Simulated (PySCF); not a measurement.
Gas-phase reaction: As₂ + 4 OH ⇌ 2 AsH₂ + 2 O₂

Energies from PySCF, thermal terms from the rigid-rotor harmonic-oscillator model, ideal gas at 1 bar. † marks an energy on the PBE0/def2-TZVP geometry and frequencies; other levels use their own. MP2 freezes the core. 6-31G* has spherical d functions here. Open shells (unrestricted): OH (multiplicity 2), AsH₂ (multiplicity 2), O₂ (multiplicity 3); the rest are closed-shell singlets. Spin-orbit splitting is ignored; it lowers the true energy and changes the entropy of OH. As: all electrons, no relativistic terms. AsH₂: computed as isolated molecules; such fragments, hydroxides, amides, oligomers or adducts are transient or little studied in the gas. MP2 isn't extrapolated to the basis-set limit.

LDA/def2-TZVP† gives ΔH°(298 K) = -273 kJ.

What do MP2/def2-TZVPP†, ωB97M-V/def2-TZVP†, HF/6-31G* give?

MP2/def2-TZVPP†: -45 kJ; ωB97M-V/def2-TZVP†: -97 kJ; HF/6-31G*: 58 kJ. For scale, ΔH°(298 K) is -273 kJ at this level, -97 kJ at ωB97M-V/def2-TZVP†, and runs from -273 to 95 kJ over the 20 levels computed.
